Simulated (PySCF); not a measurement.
AlF, SMILES [F][Al] (connectivity only; charge and spin as stated), neutral, multiplicity 1.

Coordinates come from a PBE0-D3(BJ)/def2-TZVPD optimisation.

Two levels are set side by side: TDA-PBE/def2-TZVPD (PySCF) and ADC(3)/aug-cc-pVDZ (PySCF). Vertical, same geometry; the bases differ. Differences are taken from unrounded values.

```json
[
 {"quantity": "lowest singlet excitation (eV)", "ADC(3)": "5.32", "TDA-PBE": "5.58", "TDA-PBE minus ADC(3)": "0.25"}
]
```

Rough cost on one machine, each run with all the roots and properties that it gave: ADC(3) against TDA-PBE about 20 times.
